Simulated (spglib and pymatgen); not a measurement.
```yaml
crystal:
  lattice:
    - [2.18399, -21.47368, 0.00000]
    - [2.18399, 21.47368, 0.00000]
    - [0.00000, 0.00000, 4.38299]
  atoms:
    - { symbol: Tm, position: [0.90235, 0.09765, 0.75000] }
    - { symbol: Tm, position: [0.09765, 0.90235, 0.25000] }
    - { symbol: Tm, position: [0.69308, 0.30692, 0.75000] }
    - { symbol: Tm, position: [0.30692, 0.69308, 0.25000] }
    - { symbol: Te, position: [0.04178, 0.95822, 0.75000] }
    - { symbol: Te, position: [0.95822, 0.04178, 0.25000] }
    - { symbol: Te, position: [0.45777, 0.54223, 0.75000] }
    - { symbol: Te, position: [0.54223, 0.45777, 0.25000] }
    - { symbol: Te, position: [0.25000, 0.75000, 0.75000] }
    - { symbol: Te, position: [0.75000, 0.25000, 0.25000] }
    - { symbol: Te, position: [0.82763, 0.17237, 0.75000] }
    - { symbol: Te, position: [0.17237, 0.82763, 0.25000] }
    - { symbol: Te, position: [0.62008, 0.37992, 0.75000] }
    - { symbol: Te, position: [0.37992, 0.62008, 0.25000] }
```

Problem. Compute the reciprocal basis b1, b2, b3 (a_i·b_j = 2π δ_ij).

Solution. rows in 1/Å:
```
 1.4385  -0.1463   0.0000
 1.4385   0.1463   0.0000
 0.0000   0.0000   1.4335
```

Zone volume 0.6034 Å⁻³.

Problem. Reduce the Γ-centred 10×10×10 Monkhorst–Pack mesh by symmetry and time reversal: how many points are left?

Solution. 186 of 1000.

Coordinates from mp-1104890 of the Materials Project (computed, not measured). (spglib and pymatgen; tolerance 0.01 Å.)
